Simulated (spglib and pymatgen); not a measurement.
SmPtF7: one structure

Consider the following.

```
SmPtF7
1.0
    8.97507     0.00000     0.00000
    0.00000     5.50685     0.00000
   -5.68437     0.00000    10.64007
Sm Pt F
4 4 28
Direct
  0.18770   0.76110   0.76430
  0.81230   0.23890   0.23570
  0.81230   0.26110   0.73570
  0.18770   0.73890   0.26430
  0.72760   0.75580   0.95750
  0.27240   0.24420   0.04250
  0.27240   0.25580   0.54250
  0.72760   0.74420   0.45750
  0.29200   0.43320   0.91360
  0.70800   0.56680   0.08640
  0.70800   0.93320   0.58640
  0.29200   0.06680   0.41360
  0.72050   0.44230   0.53930
  0.27950   0.55770   0.46070
  0.27950   0.94230   0.96070
  0.72050   0.05770   0.03930
  0.48270   0.76670   0.86080
  0.51730   0.23330   0.13920
  0.51730   0.26670   0.63920
  0.48270   0.73330   0.36080
  0.97300   0.75710   0.05010
  0.02700   0.24290   0.94990
  0.02700   0.25710   0.44990
  0.97300   0.74290   0.55010
  0.27320   0.95960   0.63040
  0.72680   0.04040   0.36960
  0.72680   0.45960   0.86960
  0.27320   0.54040   0.13040
  0.25790   0.06100   0.17470
  0.74210   0.93900   0.82530
  0.74210   0.56100   0.32530
  0.25790   0.43900   0.67470
  0.03750   0.39640   0.23060
  0.96250   0.60360   0.76940
  0.96250   0.89640   0.26940
  0.03750   0.10360   0.73060
```

**Question.** Reduce this cell to its standard setting and name the space group.

**Answer.** Monoclinic, point group 2/m, Pearson symbol mP36; the primitive cell holds 36 atoms. Sites, in one of the equivalent choices of origin:

Space group P2₁/c (No. 14); a = 8.9751 Å, b = 5.5069 Å, c = 12.0633 Å, α = γ = 90.00°, β = 118.11°

| atom | site | symmetry | x | y | z |
|---|---|---|---|---|---|
| Sm | 4e | 1 | 0.1877 | 0.7389 | 0.2643 |
| Pt | 4e | 1 | 0.2724 | 0.2442 | 0.0425 |
| F | 4e | 1 | 0.2920 | 0.0668 | 0.4136 |
| F | 4e | 1 | 0.7205 | 0.0577 | 0.0393 |
| F | 4e | 1 | 0.5173 | 0.2333 | 0.1392 |
| F | 4e | 1 | 0.0270 | 0.2571 | 0.4499 |
| F | 4e | 1 | 0.2732 | 0.5404 | 0.1304 |
| F | 4e | 1 | 0.2579 | 0.0610 | 0.1747 |
| F | 4e | 1 | 0.0375 | 0.3964 | 0.2306 |

Coordinates from mp-17569 of the Materials Project (computed, not measured). (spglib and pymatgen; tolerance 0.01 Å.)
